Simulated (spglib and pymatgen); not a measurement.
## La$_{2}$Al$_{3}$Ge: one structure

```cif
data_Al3GeLa2
_chemical_formula_sum 'La2 Al3 Ge1'
_space_group_name_H-M_alt 'P-6m2'
_space_group_IT_number 187
_space_group_name_Hall 'P -6 2'
_cell_length_a 4.39758
_cell_length_b 4.39758
_cell_length_c 8.87610
_cell_angle_alpha 90.000
_cell_angle_beta 90.000
_cell_angle_gamma 120.000
loop_
_atom_site_label
_atom_site_type_symbol
_atom_site_symmetry_multiplicity
_atom_site_Wyckoff_symbol
_atom_site_fract_x
_atom_site_fract_y
_atom_site_fract_z
_atom_site_occupancy
La1 La 2 h 0.33333 0.66667 0.24941 1
Al1 Al 1 f 0.66667 0.33333 0.50000 1
Al2 Al 1 a 0.00000 0.00000 0.00000 1
Al3 Al 1 b 0.00000 0.00000 0.50000 1
Ge1 Ge 1 e 0.66667 0.33333 0.00000 1
```

**Question.** Which lines does a powder of this crystal give with Cu Kα1 radiation (λ = 1.54056 Å)?

**Answer.** Simulated powder pattern, Cu Kα1, λ = 1.54056 Å (kinematic, ideal powder, no thermal factors, no anomalous dispersion; the 30 strongest lines at most, above 1 %, up to 2θ = 90°):

```json
[
 {"2θ (°)": "9.96", "I/Imax (%)": "4.2", "hkl": "(0001)"},
 {"2θ (°)": "19.99", "I/Imax (%)": "4.5", "hkl": "(0002)"},
 {"2θ (°)": "23.34", "I/Imax (%)": "31", "hkl": "(1 0 -1 0)"},
 {"2θ (°)": "25.43", "I/Imax (%)": "3.1", "hkl": "(1 0 -1 1)"},
 {"2θ (°)": "30.91", "I/Imax (%)": "100", "hkl": "(1 0 -1 2)"},
 {"2θ (°)": "38.50", "I/Imax (%)": "1.1", "hkl": "(1 0 -1 3)"},
 {"2θ (°)": "40.62", "I/Imax (%)": "12", "hkl": "(0004)"},
 {"2θ (°)": "41.01", "I/Imax (%)": "34", "hkl": "(1 1 -2 0)"},
 {"2θ (°)": "46.03", "I/Imax (%)": "3.3", "hkl": "(1 1 -2 2)"},
 {"2θ (°)": "47.38", "I/Imax (%)": "9.4", "hkl": "(1 0 -1 4)"},
 {"2θ (°)": "47.72", "I/Imax (%)": "4.6", "hkl": "(2 0 -2 0)"},
 {"2θ (°)": "52.23", "I/Imax (%)": "22", "hkl": "(2 0 -2 2)"},
 {"2θ (°)": "59.10", "I/Imax (%)": "23", "hkl": "(1 1 -2 4)"},
 {"2θ (°)": "64.42", "I/Imax (%)": "3.7", "hkl": "(2 0 -2 4)"},
 {"2θ (°)": "64.70", "I/Imax (%)": "3.7", "hkl": "(2 1 -3 0)"},
 {"2θ (°)": "67.92", "I/Imax (%)": "10", "hkl": "(1 0 -1 6)"},
 {"2θ (°)": "68.47", "I/Imax (%)": "20", "hkl": "(2 1 -3 2)"},
 {"2θ (°)": "74.71", "I/Imax (%)": "5.7", "hkl": "(3 0 -3 0)"},
 {"2θ (°)": "79.26", "I/Imax (%)": "4.2", "hkl": "(2 1 -3 4)"},
 {"2θ (°)": "82.50", "I/Imax (%)": "6.0", "hkl": "(2 0 -2 6)"},
 {"2θ (°)": "87.94", "I/Imax (%)": "1.3", "hkl": "(0008)"},
 {"2θ (°)": "88.70", "I/Imax (%)": "7.6", "hkl": "(3 0 -3 4)"},
 {"2θ (°)": "88.96", "I/Imax (%)": "3.8", "hkl": "(2 2 -4 0)"}
]
```

The structure is the DFT-relaxed one (GGA, GGA+U or r2SCAN) of Materials Project entry mp-1223244. Analysis: spglib and pymatgen, 0.01 Å.
